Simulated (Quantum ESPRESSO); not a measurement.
# Input and output of a self-consistent single point for AlB₂ (P6mm, 3 atoms in the cell) (Quantum ESPRESSO)

Method of the run: PBEsol, PseudoDojo standard norm-conserving (PBESOL) pseudopotentials (plane waves; Quantum ESPRESSO).

Input as run:

```fortran
&control
    calculation = 'scf',
    prefix = 'run',
    outdir = './out',
    pseudo_dir = './',
    verbosity = 'high',
    tprnfor = .true.,
    tstress = .true.,
/
&system
    ibrav = 0,
    nat = 3,
    ntyp = 2,
    ecutwfc = 80,
    occupations = 'smearing',
    smearing = 'gaussian',
    degauss = 0.0073499,
/
&electrons
    conv_thr = 1.0e-11,
    mixing_beta = 0.3,
/
ATOMIC_SPECIES
Al    26.9815  Al.upf
B     10.8100  B.upf
CELL_PARAMETERS angstrom
   1.50048493    -2.59891613     0.00000000
   1.50048493     2.59891613     0.00000000
   0.00000000     0.00000000     3.25022000
ATOMIC_POSITIONS crystal
Al    0.00000000    0.00000000    0.01538400
B     0.33333333    0.66666667    0.50000000
B     0.66666667    0.33333333    0.50000000
K_POINTS automatic
13 13 10  0 0 0
```

The program printed (abridged):

```
     Message from routine setup:
     using ibrav=0 with symmetry is DISCOURAGED, use correct ibrav instead
     G-vector sticks info
     --------------------
     sticks:   dense  smooth     PW     G-vecs:    dense   smooth      PW
     Sum         703     703    211                16505    16505    2665

     bravais-lattice index     =            0
     lattice parameter (alat)  =       5.6710  a.u.
     unit-cell volume          =     171.0658 (a.u.)^3
     number of atoms/cell      =            3
     number of atomic types    =            2
     number of electrons       =         9.00
     number of Kohn-Sham states=            9
     kinetic-energy cutoff     =      80.0000  Ry
     charge density cutoff     =     320.0000  Ry
     scf convergence threshold =      1.0E-11
     mixing beta               =       0.3000
     number of iterations used =            8  plain     mixing
     Exchange-correlation= PBESOL
                           (   1   4  10   8   0   0   0)

     crystal axes: (cart. coord. in units of alat)
               a(1) = (   0.500000  -0.866025   0.000000 )
               a(2) = (   0.500000   0.866025   0.000000 )
               a(3) = (   0.000000   0.000000   1.083057 )

     reciprocal axes: (cart. coord. in units 2 pi/alat)
               b(1) = (  1.000000 -0.577350  0.000000 )
               b(2) = (  1.000000  0.577350 -0.000000 )
               b(3) = ( -0.000000  0.000000  0.923313 )

     ./Al.upf
     Pseudo is Norm-conserving + core correction, Zval =  3.0
     Using radial grid of 1876 points,  6 beta functions with:

     ./B.upf
     Pseudo is Norm-conserving + core correction, Zval =  3.0
     Using radial grid of 1534 points,  4 beta functions with:

     atomic species   valence    mass     pseudopotential
     Al                3.00    26.98150     Al( 1.00)
     B                 3.00    10.81000     B ( 1.00)

     12 Sym. Ops. (no inversion) found

   Cartesian axes

     site n.     atom                  positions (alat units)
         1        Al     tau(   1) = (   0.0000000   0.0000000   0.0166617  )
         2        B      tau(   2) = (   0.5000000   0.2886751   0.5415283  )
         3        B      tau(   3) = (   0.5000000  -0.2886751   0.5415283  )

   Crystallographic axes

     site n.     atom                  positions (cryst. coord.)
         1        Al     tau(   1) = (  0.0000000  0.0000000  0.0153840  )
         2        B      tau(   2) = (  0.3333333  0.6666667  0.5000000  )
         3        B      tau(   3) = (  0.6666667  0.3333333  0.5000000  )

     number of k points=   126  Gaussian smearing, width (Ry)=  0.0073
                       cart. coord. in units 2pi/alat
        k(    1) = (   0.0000000   0.0000000   0.0000000), wk =   0.0011834
        k(    2) = (   0.0000000   0.0000000   0.0923313), wk =   0.0023669
        k(    3) = (   0.0000000   0.0000000   0.1846626), wk =   0.0023669
   [... 123 lines left out ...]

     Dense  grid:    16505 G-vectors     FFT dimensions: (  36,  36,  36)

     Initial potential from superposition of free atoms

     starting charge       8.9972, renormalised to       9.0000

     Self-consistent Calculation

     iteration #  1     ecut=    80.00 Ry     beta= 0.30
     Davidson diagonalization with overlap

---- Real-time Memory Report at c_bands before calling an iterative solver
            84 MiB given to the printing process from OS
            53 MiB allocation reported by mallinfo(arena+hblkhd)
------------------
     ethr =  1.00E-02,  avg # of iterations =  3.3

     total energy              =     -16.39752488 Ry
     estimated scf accuracy    <       0.28808164 Ry

     iteration #  2     ecut=    80.00 Ry     beta= 0.30
     Davidson diagonalization with overlap

---- Real-time Memory Report at c_bands before calling an iterative solver
            94 MiB given to the printing process from OS
            58 MiB allocation reported by mallinfo(arena+hblkhd)
------------------
     ethr =  3.20E-03,  avg # of iterations =  1.1

     total energy              =     -16.38784676 Ry
     estimated scf accuracy    <       0.05370787 Ry

     iteration #  3     ecut=    80.00 Ry     beta= 0.30
     Davidson diagonalization with overlap

---- Real-time Memory Report at c_bands before calling an iterative solver
            96 MiB given to the printing process from OS
            59 MiB allocation reported by mallinfo(arena+hblkhd)
------------------
     ethr =  5.97E-04,  avg # of iterations =  2.5

     total energy              =     -16.40086732 Ry
     estimated scf accuracy    <       0.00140182 Ry

   [... 6 blocks of this kind left out ...]

     iteration # 10     ecut=    80.00 Ry     beta= 0.30
     Davidson diagonalization with overlap

---- Real-time Memory Report at c_bands before calling an iterative solver
           100 MiB given to the printing process from OS
            62 MiB allocation reported by mallinfo(arena+hblkhd)
------------------
     ethr =  1.72E-11,  avg # of iterations =  2.0

     total energy              =     -16.40119665 Ry
     estimated scf accuracy    <          1.1E-11 Ry

     iteration # 11     ecut=    80.00 Ry     beta= 0.30
     Davidson diagonalization with overlap

---- Real-time Memory Report at c_bands before calling an iterative solver
           100 MiB given to the printing process from OS
            62 MiB allocation reported by mallinfo(arena+hblkhd)
------------------
     ethr =  1.28E-13,  avg # of iterations =  4.5

     End of self-consistent calculation

          k = 0.0000 0.0000 0.0000 (  2045 PWs)   bands (ev):

    -4.0043   6.7070  10.2350  10.2350  11.3024  15.1952  15.1952  18.8023
    21.1531

     occupation numbers
     1.0000   1.0000   1.0000   1.0000   1.0000   0.0000   0.0000   0.0000
     0.0000

          k = 0.0000 0.0000 0.0923 (  2033 PWs)   bands (ev):

    -3.8876   5.7741  10.2918  10.2918  12.4598  15.2767  15.2767  18.7401
    21.2019

     occupation numbers
     1.0000   1.0000   1.0000   1.0000   0.0000   0.0000   0.0000   0.0000
     0.0000

   [... 124 blocks of this kind left out ...]

     the Fermi energy is    11.8893 ev

!    total energy              =     -16.40119665 Ry
     estimated scf accuracy    <          5.1E-12 Ry
     smearing contrib. (-TS)   =      -0.00025308 Ry
     internal energy E=F+TS    =     -16.40094357 Ry

     The total energy is F=E-TS. E is the sum of the following terms:
     one-electron contribution =       9.03186651 Ry
     hartree contribution      =       1.23817217 Ry
     xc contribution           =      -7.26414401 Ry
     ewald contribution        =     -19.40683824 Ry

     convergence has been achieved in  11 iterations

     Forces acting on atoms (cartesian axes, Ry/au):

     atom    1 type  1   force =     0.00000000    0.00000000   -0.01630629
     atom    2 type  2   force =    -0.00000000    0.00000000    0.00815315
     atom    3 type  2   force =     0.00000000   -0.00000000    0.00815315

     Total force =     0.019971     Total SCF correction =     0.000001

          total   stress  (Ry/bohr**3)                   (kbar)     P=        8.30
   0.00000675   0.00000000   0.00000000            0.99        0.00        0.00
   0.00000000   0.00000675   0.00000000            0.00        0.99        0.00
   0.00000000   0.00000000   0.00015572            0.00        0.00       22.91

   JOB DONE.
```

The run converged in 11 iterations.

The starting cell has typed, rounded lattice constants, without a prior relaxation at this level. Its lattice was rescaled by up to half a per cent. One atom was moved a little off its site on purpose.
